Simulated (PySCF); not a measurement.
Gas-phase reaction: Ge2O2 → 2 GeO

Method: PySCF energies plus ideal-gas RRHO corrections (1 bar). † marks an energy on the PBE0/def2-TZVP geometry and frequencies. MP2 freezes the core. All species are closed-shell singlets. B3LYP is the form with VWN-RPA correlation. Ge: all electrons, no relativistic terms. Ge2O2: computed as isolated molecules; such fragments, hydroxides, amides, oligomers or adducts are transient or little studied in the gas. MP2 isn't extrapolated to the basis-set limit; its ΔH°(298 K) is 155.7 kJ in def2-SVP and 196.1 kJ in def2-TZVPP. The harmonic model lacks anharmonicity and excited electronic states, which grow with temperature; levels with a mode under 35 cm⁻¹ are left out.

```csv
level,"ΔE electronic, kJ","ΔH°(298 K), kJ","ΔS°(298 K), J/K","ΔG°(1000 K), kJ"
B3LYP/def2-TZVP†,206,203,150,57
BLYP/def2-TZVP†,167,164,150,18
M06-2X/def2-TZVP†,283,281,150,135
MP2/def2-SVP†,158,156,150,9
PBE0/def2-QZVP†,238,236,150,89
LDA/def2-TZVP†,260,258,150,111
ωB97M-V/def2-TZVP†,243,241,150,94
```
ΔH° is lowest at MP2/def2-SVP† and highest at M06-2X/def2-TZVP†. No reference value is set beside these.
